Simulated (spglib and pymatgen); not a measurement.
The cell below is in an arbitrary setting: basis, origin, orientation and order of atoms are not standard.

```
CELL_PARAMETERS angstrom
      5.43551     3.13819    -4.29734
      0.00000     3.13819     8.59469
      0.00000    -3.13819     4.29734
ATOMIC_POSITIONS crystal
  Al 0.29870 0.17472 0.06363
  Al 0.54870 0.42472 0.81363
  Al 0.79870 0.67472 0.56363
  Al 0.54870 0.92472 0.81363
  Al 0.04870 0.42472 0.31363
  Al 0.04870 0.92472 0.31363
  Fe 0.79870 0.67472 0.06363
  Fe 0.29870 0.17472 0.56363
  Lu 0.79870 0.30102 0.68992
  Lu 0.29870 0.80102 0.18992
  Lu 0.29870 0.54843 0.93733
  Lu 0.79870 0.04843 0.43733
```

Reduce this cell to its standard setting and name the space group.

Trigonal, point group -3m, Pearson symbol hR6; the primitive cell holds 6 atoms. Sites, in one of the equivalent choices of origin:

Space group R-3m, hexagonal axes (No. 166); a = 5.436 Å, b = 5.436 Å, c = 12.892 Å, α = 90.00°, β = 90.00°, γ = 120.00°

```csv
atom,site,symmetry,x,y,z
Lu,6c,3m,0.0000,0.0000,0.3737
Al,9d,.2/m,0.5000,0.5000,0.5000
Fe,3a,-3m,0.0000,0.0000,0.0000
```

The structure is the DFT-relaxed one (GGA, GGA+U or r2SCAN) of Materials Project entry mp-1222342. Analysis: spglib and pymatgen, 0.01 Å.
